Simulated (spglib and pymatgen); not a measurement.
Film: Ca3BiP, Pm-3m (No. 221), a = b = c = 5.4175 Å, α = β = γ = 90.00°.

Substrate: Si, Fd-3m, origin choice 1 (No. 227), a = b = c = 5.4437 Å, α = β = γ = 90.00°; face (001).

Problem. Find a small coincidence cell for low-index faces of Ca3BiP on Si (001), and its misfit.

Solution. Several could match; the one computed here: lattice matching after Zur and McGill, cells up to 250 Å², about 3 % in length and 1 % in angle, strain as put on the film; geometry alone, chemistry at the interface ignored.

| film face | film meshes | substrate meshes | area (Å²) | side 1 (Å) | side 2 (Å) | angle (°) | strain 1 (%) | strain 2 (%) |
|---|---|---|---|---|---|---|---|---|
| (001) | 1 | 2 | 29.6 | 5.44 | 5.44 | 90.0 | +0.5 | +0.5 |
| (110) | 5 | 14 | 207.4 | 5.44 | 38.11 | 90.0 | +0.5 | -0.5 |
| (111) | 4 | 14 | 207.4 | 7.70 | 26.94 | 90.0 | +0.5 | +1.5 |
| (211) | 2 | 10 | 148.2 | 7.70 | 19.25 | 90.0 | +0.5 | +2.6 |

Si: Structure: Materials Project mp-149, relaxed with DFT.

Structure: Materials Project mp-1013558, relaxed with DFT. Worked out with spglib and pymatgen to 0.01 Å.
